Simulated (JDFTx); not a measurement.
An input for JDFTx (a modified build) (Ni(110), CANDLE, water, 1 M KCl; bohr, hartree) and the course of its log:

```
lattice \
  6.5670817420 0.0000000000 0.0000000000 \
  0.0000000000 4.6436280312 0.0000000000 \
  0.0000000000 0.0000000000 39.4952760047
coords-type Lattice
ion Ni 0.0000000000 0.0000000000 -0.1175742650 0
ion Ni 0.5000000000 0.5000000000 -0.0587871320 0
ion Ni 0.0000000000 0.0000000000 0.0000000000 0
ion Ni 0.5000000000 0.5000000000 0.0587871320 0
ion Ni 0.0000000000 0.0000000000 0.1175742650 0
ion-species pseudo/ni_pbe_v1.4.upf
elec-cutoff 20 100
elec-ex-corr gga-PBE
coulomb-interaction Slab 001
coulomb-truncation-embed 0 0 0
kpoint-folding 8 10 1
elec-smearing Fermi 0.005
elec-n-bands 61
spintype z-spin
elec-initial-magnetization 3.5 no
initial-magnetic-moments Ni 0.7 0.7 0.7 0.7 0.7
elec-initial-charge -0.0853
electronic-scf nIterations 100 energyDiffThreshold 1e-08 mixFraction 0.3
fluid LinearPCM
pcm-variant CANDLE
fluid-solvent H2O
fluid-cation K+ 1
fluid-anion Cl- 1
fluid-minimize nIterations 400 knormThreshold 1e-11
wavefunction read 005_f0.wfns
elec-initial-eigenvals 005_f0.eigenvals
fluid-initial-state 005_f0.fluidState
dump-name 005_f0_q0.$VAR
dump End State Ecomponents EigStats BandEigs Forces ElecDensity IonicPositions Fillings Kpoints Dtot FluidDebug BoundCharge FluidDensity
```

```
[one cycle in 5 is shown, and the last three; fluid-solver lines are left out]
	FillingsUpdate:  mu: -0.232103943  nElectrons: 89.914700  magneticMoment: [ Abs: 4.11977  Tot: +3.68464 ]
SCF: Cycle:  0   F: -855.521437719918708   dF: +5.686e-01   |Residual|: 4.348e-01   |deigs|: 2.245e-03
	FillingsUpdate:  mu: -0.207064218  nElectrons: 89.914700  magneticMoment: [ Abs: 4.01477  Tot: +3.63503 ]
SCF: Cycle:  5   F: -856.090551587704454   dF: -1.170e-02   |Residual|: 3.115e-02   |deigs|: 3.826e-03
	FillingsUpdate:  mu: -0.183158860  nElectrons: 89.914700  magneticMoment: [ Abs: 4.07759  Tot: +3.63206 ]
SCF: Cycle: 10   F: -856.092500329152244   dF: -4.191e-05   |Residual|: 4.147e-03   |deigs|: 2.972e-03
	FillingsUpdate:  mu: -0.174306853  nElectrons: 89.914700  magneticMoment: [ Abs: 4.09105  Tot: +3.64432 ]
SCF: Cycle: 15   F: -856.092570079509642   dF: -5.886e-06   |Residual|: 9.484e-04   |deigs|: 3.885e-04
	FillingsUpdate:  mu: -0.175028583  nElectrons: 89.914700  magneticMoment: [ Abs: 4.09204  Tot: +3.65535 ]
SCF: Cycle: 20   F: -856.092575660564421   dF: -9.995e-07   |Residual|: 4.061e-04   |deigs|: 3.637e-04
	FillingsUpdate:  mu: -0.174658137  nElectrons: 89.914700  magneticMoment: [ Abs: 4.09372  Tot: +3.65637 ]
SCF: Cycle: 25   F: -856.092576608446279   dF: +1.614e-07   |Residual|: 2.804e-04   |deigs|: 3.263e-04
	FillingsUpdate:  mu: -0.174806142  nElectrons: 89.914700  magneticMoment: [ Abs: 4.09317  Tot: +3.65585 ]
SCF: Cycle: 30   F: -856.092576636889589   dF: +1.483e-07   |Residual|: 2.261e-04   |deigs|: 1.967e-04
	FillingsUpdate:  mu: -0.174875923  nElectrons: 89.914700  magneticMoment: [ Abs: 4.09306  Tot: +3.65557 ]
SCF: Cycle: 35   F: -856.092576801563382   dF: -1.393e-08   |Residual|: 5.627e-05   |deigs|: 3.450e-05
	FillingsUpdate:  mu: -0.174857090  nElectrons: 89.914700  magneticMoment: [ Abs: 4.09298  Tot: +3.65537 ]
SCF: Cycle: 40   F: -856.092576597424113   dF: -2.529e-08   |Residual|: 3.713e-04   |deigs|: 1.537e-04
	FillingsUpdate:  mu: -0.174859219  nElectrons: 89.914700  magneticMoment: [ Abs: 4.09302  Tot: +3.65542 ]
SCF: Cycle: 45   F: -856.092576643781626   dF: -5.233e-09   |Residual|: 3.211e-04   |deigs|: 3.145e-05
	FillingsUpdate:  mu: -0.174831226  nElectrons: 89.914700  magneticMoment: [ Abs: 4.09303  Tot: +3.65542 ]
SCF: Cycle: 50   F: -856.092576715809741   dF: -1.639e-08   |Residual|: 2.692e-04   |deigs|: 9.410e-05
	FillingsUpdate:  mu: -0.174877227  nElectrons: 89.914700  magneticMoment: [ Abs: 4.09299  Tot: +3.65536 ]
SCF: Cycle: 55   F: -856.092576524463766   dF: +8.311e-08   |Residual|: 3.716e-04   |deigs|: 1.217e-04
	FillingsUpdate:  mu: -0.174877485  nElectrons: 89.914700  magneticMoment: [ Abs: 4.09298  Tot: +3.65535 ]
SCF: Cycle: 60   F: -856.092576677952934   dF: -1.901e-08   |Residual|: 2.465e-04   |deigs|: 3.873e-05
	FillingsUpdate:  mu: -0.174871767  nElectrons: 89.914700  magneticMoment: [ Abs: 4.09299  Tot: +3.65532 ]
SCF: Cycle: 65   F: -856.092576794802881   dF: -7.122e-08   |Residual|: 5.992e-05   |deigs|: 1.037e-05
	FillingsUpdate:  mu: -0.174860571  nElectrons: 89.914700  magneticMoment: [ Abs: 4.09298  Tot: +3.65532 ]
SCF: Cycle: 70   F: -856.092576649355237   dF: +4.072e-08   |Residual|: 2.855e-04   |deigs|: 3.829e-05
	FillingsUpdate:  mu: -0.174863629  nElectrons: 89.914700  magneticMoment: [ Abs: 4.09297  Tot: +3.65531 ]
SCF: Cycle: 75   F: -856.092576812575089   dF: -2.791e-07   |Residual|: 2.798e-05   |deigs|: 1.007e-04
	FillingsUpdate:  mu: -0.174858724  nElectrons: 89.914700  magneticMoment: [ Abs: 4.09298  Tot: +3.65532 ]
SCF: Cycle: 80   F: -856.092576807856744   dF: -2.235e-07   |Residual|: 5.169e-05   |deigs|: 2.259e-05
	FillingsUpdate:  mu: -0.174850731  nElectrons: 89.914700  magneticMoment: [ Abs: 4.09299  Tot: +3.65534 ]
SCF: Cycle: 85   F: -856.092576814524591   dF: -6.878e-11   |Residual|: 1.264e-05   |deigs|: 1.424e-05
	FillingsUpdate:  mu: -0.174858558  nElectrons: 89.914700  magneticMoment: [ Abs: 4.09302  Tot: +3.65536 ]
SCF: Cycle: 90   F: -856.092576686552661   dF: +1.271e-07   |Residual|: 2.624e-04   |deigs|: 2.682e-05
	FillingsUpdate:  mu: -0.174867297  nElectrons: 89.914700  magneticMoment: [ Abs: 4.09301  Tot: +3.65536 ]
SCF: Cycle: 95   F: -856.092576810773380   dF: -1.037e-07   |Residual|: 3.688e-05   |deigs|: 2.812e-05
	FillingsUpdate:  mu: -0.174876052  nElectrons: 89.914700  magneticMoment: [ Abs: 4.09301  Tot: +3.65536 ]
SCF: Cycle: 97   F: -856.092576782192168   dF: +1.238e-08   |Residual|: 1.138e-04   |deigs|: 2.196e-05
	FillingsUpdate:  mu: -0.174859473  nElectrons: 89.914700  magneticMoment: [ Abs: 4.09301  Tot: +3.65535 ]
SCF: Cycle: 98   F: -856.092576805509907   dF: -2.332e-08   |Residual|: 6.137e-05   |deigs|: 1.934e-05
	FillingsUpdate:  mu: -0.174852491  nElectrons: 89.914700  magneticMoment: [ Abs: 4.09301  Tot: +3.65535 ]
SCF: Cycle: 99   F: -856.092576793678859   dF: +1.183e-08   |Residual|: 7.277e-05   |deigs|: 7.620e-06
SCF: None of the convergence criteria satisfied after 100 iterations.
IonicMinimize: Iter:   0  F: -856.092576793678859  |grad|_K:  0.000e+00
IonicMinimize: Converged (|grad|_K<1.000000e-04).
```

This run gave no converged result. The loop ran out of cycles short of its threshold. It has stalled and not diverged: the last ten energies span 1e-07 Ha, so the total is near its end, but levels, forces and charges aren't shown converged.
